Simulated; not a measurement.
A self-consistent single point of SnBi3 (P1, 4 atoms in the cell) with the unnamed code.

Method: r2SCAN, default PAW files made with PBE (plane waves; the unnamed code).

```yaml
crystal:
  lattice:
    - [-2.22327, 2.22327, 4.95220]
    - [2.22327, -2.22327, 4.95220]
    - [2.22327, 2.22327, -4.95220]
  atoms:
    - { symbol: Bi, position: [0.50259, 0.50195, 0.00623] }
    - { symbol: Bi, position: [0.72195, 0.26779, 0.49378] }
    - { symbol: Bi, position: [0.27084, 0.74206, 0.51264] }
    - { symbol: Sn, position: [0.00462, 0.98820, 0.98735] }
```

Reference input (self-consistent single point, DFT, LDA (PW92), plane waves, default PAW files made with PBE): basis.ecutwfc = 420 eV; kpoints.mp_grid.grid = 6 6 7; hamiltonian.xc = lda; hamiltonian.pseudopotentials = {kind: paw} (the program's default PAW files); scf.occupations.method = fermi_dirac; scf.occupations.width = 0.1 eV. This run's input differs from it in these lines:

Input for the unnamed code:
```diff
@@ -11,3 +11,3 @@
 basis:
-  ecutwfc: 420.0
+  ecutwfc: 500.0
 kpoints:
@@ -15,3 +15,3 @@
 hamiltonian:
-  xc: lda
+  xc: r2scan
   pseudopotentials: { kind: paw }
```

The program printed (abridged):

```
SCF iter   1: F=—  HF=-43269.267471 eV  |F-HF|=—  |Δ(HF+E_count)|=         —  Δρ=4.33e-3  dr2=1.34e-2  dr2_τ=3.81e-3  ethr=1.77e-3  ⟨swp⟩=7.5  Hψ=19839  notcnv=0
all-band conjugate gradients solve this SCF's bands
preconditioner: auto → Kerker (q_TF=auto, 2.507 Å⁻¹)
SCF iter   2: F=—  HF=-43269.335799 eV  |F-HF|=—  |Δ(HF+E_count)|=   6.83e-2  Δρ=2.36e-3  dr2=5.44e-3  dr2_τ=1.15e-4  ethr=2.28e-5  ⟨swp⟩=2.0  Hψ=10084  notcnv=0  defer=21
   [... lines left out ...]
SCF iter   5: F=—  HF=-43269.338531 eV  |F-HF|=—  |Δ(HF+E_count)|=   6.64e-6  Δρ=8.20e-5  dr2=7.76e-6  dr2_τ=6.38e-8  ethr=1.18e-7  ⟨swp⟩=2.0  Hψ=5828  notcnv=0  defer=21
SCF iter   6: F=—  HF=-43269.338537 eV  |F-HF|=—  |Δ(HF+E_count)|=   6.09e-6  Δρ=1.73e-5  dr2=3.00e-7  dr2_τ=1.09e-8  ethr=1.31e-8  ⟨swp⟩=2.0  Hψ=5837  notcnv=0  defer=21
SCF iter   7: F=-43269.338537 eV  HF=-43269.338537 eV  |F-HF|=1.34e-8  |Δ(HF+E_count)|=   1.35e-7  Δρ=5.16e-6  dr2=3.62e-8  dr2_τ=4.31e-10  ethr=1.69e-10  ⟨swp⟩=7.4  Hψ=21618  notcnv=0
SCF 1 converged in 7 iterations: F = -43269.338537 eV  dr2 = 3.62e-8
Free energy (F): -43269.338537 eV
Internal energy: -43269.265648 eV  (E = F + TS)
E sigma→0 (E₀):  -43269.302093 eV
Entropy (-TS):   -0.072889 eV (-18.222 meV/atom)
Fermi energy:    15.276502 eV
--- Forces (eV/Å), atoms counted from 1 ---
  atom   1  Bi    -0.25458414    -0.03867094    -0.06911820
  atom   2  Bi    -0.59569457     0.98661545     0.07647623
  atom   3  Bi     0.59594120    -0.97110026     0.08452590
  atom   4  Sn     0.25434927     0.02315592    -0.09188825
--- Stress (GPa, compression-positive) ---
       21.811972      -1.516003       0.693494
       -1.516003      21.319270       0.525857
        0.693494       0.525857      20.064580
  P = ⅓ Tr σ = 21.0653 GPa (210.653 kbar)
  The stress holds the Pulay correction. Without it, at fixed plane waves, as pw.x and ABINIT print it: P = 21.0331 GPa
```

The run converged in 7 iterations. Against the reference run the pressure goes from 15.63 to 21.07 GPa and the largest force goes from 1.133 to 1.155 eV/Å.

The starting cell was generated: these elements placed on a structure prototype, without a prior relaxation; it need not be a known phase or ordering of this composition. Its atoms were displaced at random. With a pressure of about 21 GPa the cell is away from its equilibrium volume at this level. Forces in this geometry exceed 1 eV/Å. The unnamed code's pressure includes its estimate of the finite-basis (Pulay) stress.

Cost on one core of a shared machine: roughly 2 min.
